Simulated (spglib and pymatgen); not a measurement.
**LiAuO$_{2}$: a form to analyse**

A powder of LiAuO₂ is tetragonal.

Simulated powder pattern, Cu Kα, λ = 1.54184 Å (kinematic, ideal powder, no thermal factors, no anomalous dispersion; the 18 strongest lines at most, above 1 %, up to 2θ = 90°):

```
2θ (°)  I/Imax (%)
------  ----------
22.73          100
33.08           40
33.78           15
34.55           79
42.97           16
48.00           14
49.15           27
55.28           19
55.75           26
60.93           16
62.40          9.3
65.43          5.8
66.37           11
72.87          7.4
73.32           19
81.52          6.5
83.26          6.1
88.11          5.6
```

Task: What lattice and cell parameters give these lines?

Result: Centring I, a = 4.210 Å, b = 4.210 Å, c = 10.613 Å, α = 90.00°, β = 90.00°, γ = 90.00°. Lines: 22.73° (101), 33.08° (103), 33.78° (004), 34.55° (112), 42.97° (200), 48.00° (105), 49.15° (211), 55.28° (213), 55.75° (204), 60.93° (116), 62.40° (220), 65.43° (107), 66.37° (215), 72.87° (224), 73.32° (312), 81.52° (217), 83.26° (321), 88.11° (323). The structure behind the pattern has space group I4₁22 (No. 98); the lines alone need not fix it.

Structure: Materials Project mp-996959, relaxed with DFT. Worked out with spglib and pymatgen to 0.01 Å.
